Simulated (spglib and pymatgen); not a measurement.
Simulated powder pattern, Cu Kα1, λ = 1.54056 Å (kinematic, ideal powder, no thermal factors, no anomalous dispersion; the 14 strongest lines at most, above 1 %, up to 2θ = 90°):

| 2θ (°) | I/Imax (%) |
|---|---|
| 13.65 | 35 |
| 14.46 | 51 |
| 16.84 | 100 |
| 25.01 | 83 |
| 25.36 | 69 |
| 26.98 | 68 |
| 29.94 | 78 |
| 30.14 | 88 |
| 30.67 | 83 |
| 33.09 | 44 |
| 34.96 | 29 |
| 40.29 | 28 |
| 45.74 | 36 |
| 51.47 | 28 |

Which structure gives this pattern?
A. Rb3Bi2, C2/c (No. 15), a = 9.8005 Å, b = 10.1654 Å, c = 9.8510 Å, α = γ = 90.00°, β = 105.07°
B. CsRb3, Pm-3m (No. 221), a = b = c = 7.3920 Å, α = β = γ = 90.00°
C. Rb2O, P2₁/c (No. 14), a = 4.3709 Å, b = 6.5191 Å, c = 7.7283 Å, α = γ = 90.00°, β = 122.53°
D. Rb5Bi4, Cm (No. 8), a = 13.1910 Å, b = 5.8255 Å, c = 12.0541 Å, α = γ = 90.00°, β = 111.92°

D, Rb5Bi4, Cm (No. 8), a = 13.1910 Å, b = 5.8255 Å, c = 12.0541 Å, α = γ = 90.00°, β = 111.92°

Other candidates: Rb2O, DFT-relaxed, Materials Project mp-755459; CsRb3, DFT-relaxed, Materials Project mp-1183945; Rb3Bi2, DFT-relaxed, Materials Project mp-1207251.

The structure is the DFT-relaxed one (GGA, GGA+U or r2SCAN) of Materials Project entry mp-1219596. By spglib and pymatgen, symprec 0.01 Å.
